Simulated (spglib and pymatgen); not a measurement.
**NdCuO₂ in R-3m**

```cif
data_Cu3Nd3O6
_chemical_formula_sum 'Nd3 Cu3 O6'
_space_group_name_H-M_alt 'R-3m :H'
_space_group_IT_number 166
_space_group_name_Hall '-R 3 2"'
_cell_length_a 3.74304
_cell_length_b 3.74304
_cell_length_c 17.01778
_cell_angle_alpha 90.000
_cell_angle_beta 90.000
_cell_angle_gamma 120.000
loop_
_atom_site_label
_atom_site_type_symbol
_atom_site_symmetry_multiplicity
_atom_site_Wyckoff_symbol
_atom_site_fract_x
_atom_site_fract_y
_atom_site_fract_z
_atom_site_occupancy
Nd1 Nd 3 b 0.00000 0.00000 0.50000 1
Cu1 Cu 3 a 0.00000 0.00000 0.00000 1
O1 O 6 c 0.00000 0.00000 0.10587 1
```

**Question.** Describe the stacking of atomic layers parallel to (110) and the surface mesh of an ideal cut.

**Answer.** Surface mesh 6.070 Å × 6.483 Å, angle 110.9°, area 36.78 Å². The stacking repeats (up to a lateral shift) every 1.872 Å. Layers (atoms within 0.1 Å grouped), per mesh:

| layer | height (Å) | atoms | gap to next (Å) |
|---|---|---|---|
| 1 | 0.00 | Nd Cu O2 | 1.87 |

Structure: Materials Project mp-4886, relaxed with DFT. Worked out with spglib and pymatgen to 0.01 Å.
